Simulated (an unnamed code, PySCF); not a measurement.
Caution: the highest occupied level lies above zero, so the state may not be bound. This singlet lies 1.13 eV below the relaxed triplet at the level B3LYP/aug-cc-pVTZ // PBE0-D3(BJ)/def2-TZVPD (unnamed code).

# C2H3AlF, SMILES `C=[CH][Al-][F]` (lower singlet; C–C–Al–F torsion 180°) (charge -1, multiplicity 1)

All values below come from PBE0-D3(BJ)/def2-TZVPD in PySCF 2.14.0.

```
Item                            Value
------------  -----------------------
HOMO                          0.13 eV
total energy             -420.1233 Ha
cost          roughly 40 core-seconds
```

```xyz
7

C     -1.1368     0.3160    -0.1547
C     -0.0424    -0.1919     0.4207
Al     1.8404     0.2960    -0.2447
F      2.7750    -0.6444     0.8694
H     -2.1625     0.0944     0.1546
H     -1.0505     1.0068    -0.9982
H     -0.2231    -0.8769     1.2607
```
Charge -1, spin multiplicity 1.
